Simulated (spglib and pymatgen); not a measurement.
Simulated powder pattern, Cu Kα, λ = 1.54184 Å (kinematic, ideal powder, no thermal factors, no anomalous dispersion; the 14 strongest lines at most, above 1 %, up to 2θ = 90°):

```
2θ (°)  I/Imax (%)
------  ----------
21.67           41
21.87           41
22.09           45
24.36           15
30.98           91
31.14           85
31.28          100
32.97           16
38.38           46
44.59           18
45.07           19
55.12           24
55.39           28
55.69           30
```

### Question
To which candidate does the pattern belong?
A. MgH12(BrO3)2, C2/m (No. 12), a = 10.5683 Å, b = 7.5554 Å, c = 6.3026 Å, α = γ = 90.00°, β = 93.65°
B. LiH2BrO, Cmcm (No. 63), a = 8.1283 Å, b = 8.2011 Å, c = 8.0465 Å, α = β = γ = 90.00°
C. KLi2H3O3, P2₁/m (No. 11), a = 5.7819 Å, b = 5.1646 Å, c = 6.3224 Å, α = γ = 90.00°, β = 103.14°
D. CoH12(BrO3)2, C2/m (No. 12), a = 11.0685 Å, b = 7.2205 Å, c = 7.1450 Å, α = γ = 90.00°, β = 125.80°

### Answer
B, LiH2BrO, Cmcm (No. 63), a = 8.1283 Å, b = 8.2011 Å, c = 8.0465 Å, α = β = γ = 90.00°

Other candidates: MgH12(BrO3)2, DFT-relaxed, Materials Project mp-1190888; CoH12(BrO3)2, DFT-relaxed, Materials Project mp-510271; KLi2H3O3, DFT-relaxed, Materials Project mp-1188395.

Coordinates from mp-754153 of the Materials Project (computed, not measured). By spglib and pymatgen, symprec 0.01 Å.
